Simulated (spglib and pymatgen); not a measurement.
Input:

```cif
data_Eu4O5Sr
_chemical_formula_sum 'Sr1 Eu4 O5'
_space_group_name_H-M_alt 'P 1'
_space_group_IT_number 1
_cell_length_a 6.22564
_cell_length_b 6.22564
_cell_length_c 6.22564
_cell_angle_alpha 99.591
_cell_angle_beta 99.591
_cell_angle_gamma 131.818
loop_
_space_group_symop_operation_xyz
  'x, y, z'
loop_
_atom_site_label
_atom_site_type_symbol
_atom_site_fract_x
_atom_site_fract_y
_atom_site_fract_z
_atom_site_occupancy
Sr1 Sr 0.00000 0.00000 0.00000 1
Eu1 Eu 0.19939 0.60008 0.79947 1
Eu2 Eu 0.80061 0.39992 0.20053 1
Eu3 Eu 0.39992 0.19939 0.59931 1
Eu4 Eu 0.60008 0.80061 0.40069 1
O1 O 0.50000 0.50000 0.00000 1
O2 O 0.69652 0.10159 0.79811 1
O3 O 0.30348 0.89841 0.20189 1
O4 O 0.89841 0.69652 0.59493 1
O5 O 0.10159 0.30348 0.40507 1
```

Problem. Find the space group, the conventional cell and the occupied Wyckoff positions.

Solution. Tetragonal, point group 4/m, Pearson symbol tI20; the primitive cell holds 10 atoms. Sites, in one of the equivalent choices of origin:

Space group I4/m (No. 87); a = b = 8.0375 Å, c = 5.0824 Å, α = β = γ = 90.00°

```tsv
atom	site	symmetry	x	y	z
Sr	2a	4/m..	0.0000	0.0000	0.0000
Eu	8h	m..	0.3999	0.1994	0.0000
O	2b	4/m..	0.0000	0.0000	0.5000
O	8h	m..	0.1016	0.3035	0.0000
```

Structure: Materials Project mp-769800, relaxed with DFT. Worked out with spglib and pymatgen to 0.01 Å.
